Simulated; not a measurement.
A set of cells, compared by their volume per atom.

Cell A: PNO (I2₁2₁2₁), 6 atoms in the cell; this is a cell whose start was taken from, or built on, an entry of a structure database, and that this text hasn't matched to a measured one, k-point mesh 10×10×10 on the run's own vectors.
```
CELL_PARAMETERS angstrom
      4.53970     0.00000     0.00000
      0.00000     4.85269     0.00000
     -2.26985    -2.42634     3.53616
ATOMIC_POSITIONS crystal
  P  0.13925 0.88925 0.27850
  P  0.36075 0.61075 0.72150
  N  0.11163 0.25000 0.50000
  N  0.38837 0.75000 0.50000
  O  0.25000 0.87170 0.00000
  O  0.75000 0.62830 0.00000
```

Cell B: PNO (Cc), 6 atoms in the cell; this is a cell whose start was taken from, or built on, an entry of a structure database, and that this text hasn't matched to a measured one, k-point mesh 10×8×8 on the run's own vectors.
```yaml
crystal:
  lattice:
    - [-3.08243, 0.00000, 3.52533]
    - [3.33383, -3.33837, -0.00216]
    - [3.33383, 3.33837, -0.00216]
  atoms:
    - { symbol: P, position: [0.00030, 0.73033, 0.01036] }
    - { symbol: P, position: [0.50030, 0.01036, 0.73033] }
    - { symbol: N, position: [0.25068, 0.74554, 0.38229] }
    - { symbol: N, position: [0.75068, 0.38229, 0.74554] }
    - { symbol: O, position: [0.74902, 0.88169, 0.99976] }
    - { symbol: O, position: [0.24902, 0.99976, 0.88169] }
```

Cell C: PNO (P3₂), 9 atoms in the cell; this is a cell whose start was taken from, or built on, an entry of a structure database, and that this text hasn't matched to a measured one, k-point mesh 12×12×6 on the run's own vectors.
```
NOP
1.0
    4.78352     0.00000     0.00000
   -2.39176     4.14265     0.00000
    0.00000     0.00000     5.29112
P N O
3 3 3
Direct
  0.98590   0.46160   0.32797
  0.53840   0.52430   0.99463
  0.47570   0.01410   0.66130
  0.38754   0.26133   0.78147
  0.73867   0.12621   0.44813
  0.87379   0.61246   0.11480
  0.14478   0.71969   0.55724
  0.28031   0.42509   0.22390
  0.57491   0.85522   0.89057
```

Computed with an electronic-structure code (plane waves, PAW), the program's default PAW set. Each column's cells are at rest at that level. Cells are local rest points, mostly with their start's symmetry. The meshes named are those of the closing points.

Values (Å³):

```tsv
system	PBE	r2SCAN (own geometry)
A	12.98	12.42
B	13.07	12.55
C	11.65	11.18
```

With PBE the value is lowest for C and highest for B. With r2SCAN (own geometry) the value is lowest for C and highest for B.

The program is a first-principles code.
